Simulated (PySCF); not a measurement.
Gas-phase reaction: Ga(OH)₃ + Ga₂O ⇌ 3 GaOH + O

Energies from PySCF (xtb for GFN2), thermal terms from the rigid-rotor harmonic-oscillator model, ideal gas at 1 bar. † marks an energy on the PBE0/def2-TZVP geometry and frequencies; other levels use their own. 6-31G* has spherical d functions here. Open shells (unrestricted): O (multiplicity 3, electronic degeneracy 9); the rest are closed-shell singlets. GFN2 has no spin-polarisation term. Spin-orbit splitting is ignored; it lowers the true energy and changes the entropy of O. Ga: all electrons, no relativistic terms. Ga(OH)₃, GaOH: computed as isolated molecules; such fragments, hydroxides, amides, oligomers or adducts are transient or little studied in the gas. The harmonic model lacks anharmonicity and excited electronic states, which grow with temperature; levels with a mode under 35 cm⁻¹ are left out. Soft modes under 120 cm⁻¹ make the harmonic entropy rough for Ga₂O. Warning, point group unlike the PBE0 one: GaOH (GFN2-xTB).

```tsv
level	ΔE electronic, kJ	ΔH°(298 K), kJ	ΔS°(298 K), J/K	ΔG°(1600 K), kJ
BLYP/def2-TZVP†	600	581	300	117
GFN2-xTB	784	780	254	388
HF/6-31G*	398	379	297	-80
HF/def2-TZVP†	420	400	300	-64
M06-2X/def2-TZVP†	667	647	300	183
PBE0/def2-QZVP†	627	608	300	144
LDA/def2-TZVP†	778	759	300	295
```
ΔH° is lowest at HF/6-31G* and highest at GFN2-xTB. No reference value is set beside these.
